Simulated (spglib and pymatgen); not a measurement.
Space group P2₁/c (No. 14); a = 5.010 Å, b = 7.681 Å, c = 10.143 Å, α = 90.00°, β = 91.94°, γ = 90.00°

| atom | site | symmetry | x | y | z |
|---|---|---|---|---|---|
| Nd | 4e | 1 | 0.0067 | 0.6080 | 0.1793 |
| Ge | 4e | 1 | 0.4711 | 0.2655 | 0.0758 |
| B | 4e | 1 | 0.5450 | 0.4038 | 0.3307 |
| O | 4e | 1 | 0.2662 | 0.3968 | 0.3105 |
| O | 4e | 1 | 0.3388 | 0.7856 | 0.0640 |
| O | 4e | 1 | 0.7025 | 0.3400 | 0.2044 |
| O | 4e | 1 | 0.2222 | 0.4109 | 0.0276 |
| O | 4e | 1 | 0.3289 | 0.0790 | 0.1500 |

Primitive lattice vectors (Å):
```
 5.0100   0.0000   0.0000
 0.0000   7.6811   0.0000
-0.3435   0.0000  10.1376
```

Problem. Compute the reciprocal basis b1, b2, b3 (a_i·b_j = 2π δ_ij).

Solution. rows in 1/Å:
```
1.2541  0.0000  0.0425
0.0000  0.8180  0.0000
0.0000  0.0000  0.6198
```

Zone volume 0.6358 Å⁻³.

Problem. Reduce the Γ-centred 6×4×4 Monkhorst–Pack mesh by symmetry and time reversal: how many points are left?

Solution. 42 of 96.

Coordinates from mp-540996 of the Materials Project (computed, not measured). Analysis: spglib and pymatgen, 0.01 Å.
